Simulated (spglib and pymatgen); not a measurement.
```cif
data_As4Co2Ni2S4
_chemical_formula_sum 'Co2 Ni2 As4 S4'
_space_group_name_H-M_alt 'P21'
_space_group_IT_number 4
_space_group_name_Hall 'P 2yb'
_cell_length_a 5.62266
_cell_length_b 5.63280
_cell_length_c 5.62893
_cell_angle_alpha 90.000
_cell_angle_beta 90.152
_cell_angle_gamma 90.000
loop_
_atom_site_label
_atom_site_type_symbol
_atom_site_symmetry_multiplicity
_atom_site_Wyckoff_symbol
_atom_site_fract_x
_atom_site_fract_y
_atom_site_fract_z
_atom_site_occupancy
Co1 Co 2 a 0.50645 0.49242 0.25764 1
Ni1 Ni 2 a 0.00839 0.00803 0.24199 1
As1 As 2 a 0.12634 0.61905 0.36890 1
As2 As 2 a 0.61618 0.87581 0.12611 1
S1 S 2 a 0.87774 0.38511 0.13605 1
S2 S 2 a 0.38777 0.11958 0.37044 1
```

**Question.** Compute the powder pattern for neutron radiation (λ = 1.5401 Å).

**Answer.** Simulated powder pattern, neutron, λ = 1.5401 Å (kinematic, ideal powder, no thermal factors, coherent scattering alone; the 30 strongest lines at most, above 1 %, up to 2θ = 90°):

```
2θ (°)  d (Å)  I/Imax (%)                hkl
------  -----  ----------  -----------------
15.74   5.623          39              (100)
22.30   3.982          47              (011)
31.74   2.816          35              (020)
31.76   2.814          35              (002)
31.79   2.811          35              (200)
35.59   2.519          65           (-1 0 2)
35.60   2.519          49              (021)
35.62   2.518          53        (120)+(012)
35.65   2.515          49              (210)
39.13   2.300          47  (-1 2 1)+(-1 1 2)
39.20   2.296          24              (112)
39.22   2.295          79              (211)
45.51   1.991          31              (022)
45.54   1.990          31              (220)
53.92   1.698         100  (-1 3 1)+(-1 1 3)
53.95   1.698          55              (131)
53.97   1.697          55           (-3 1 1)
54.01   1.696          57              (113)
54.06   1.695          50              (311)
56.53   1.626          32           (-2 2 2)
56.64   1.623          25              (222)
59.08   1.562          31     (-3 0 2)+(032)
59.10   1.561          51        (023)+(230)
61.53   1.505          21  (-1 3 2)+(-1 2 3)
61.54   1.505          36  (-2 3 1)+(-3 1 2)
61.58   1.504          30     (-3 2 1)+(132)
61.67   1.502          37              (213)
77.62   1.229          35     (142)+(-4 1 2)
77.76   1.227          32        (421)+(214)
79.76   1.201          30  (-2 3 3)+(-3 2 3)
```

Structure: Materials Project mp-1226061, relaxed with DFT. (spglib and pymatgen; tolerance 0.01 Å.)
